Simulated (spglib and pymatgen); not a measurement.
```yaml
crystal:
  lattice:
    - [-1.94067, 1.94067, 5.93167]
    - [1.94067, -1.94067, 5.93167]
    - [1.94067, 1.94067, -5.93167]
  atoms:
    - { symbol: Gd, position: [0.64994, 0.64994, 0.00000] }
    - { symbol: Gd, position: [0.35006, 0.35006, 0.00000] }
    - { symbol: Cu, position: [0.00000, 0.00000, 0.00000] }
    - { symbol: O, position: [0.50000, 0.00000, 0.50000] }
    - { symbol: O, position: [0.00000, 0.50000, 0.50000] }
    - { symbol: O, position: [0.75000, 0.25000, 0.50000] }
    - { symbol: O, position: [0.25000, 0.75000, 0.50000] }
```

**Question.** Give the reciprocal lattice vectors (with 2π) and the volume of the Brillouin zone.

**Answer.** rows in 1/Å:
```
0.0000  1.6188  0.5296
1.6188  0.0000  0.5296
1.6188  1.6188  0.0000
```

Zone volume 2.776 Å⁻³.

**Question.** Reduce the Γ-centred 8×8×8 Monkhorst–Pack mesh by symmetry and time reversal: how many points are left?

**Answer.** 59 of 512.

Structure: Materials Project mp-4860, relaxed with DFT. By spglib and pymatgen, symprec 0.01 Å.
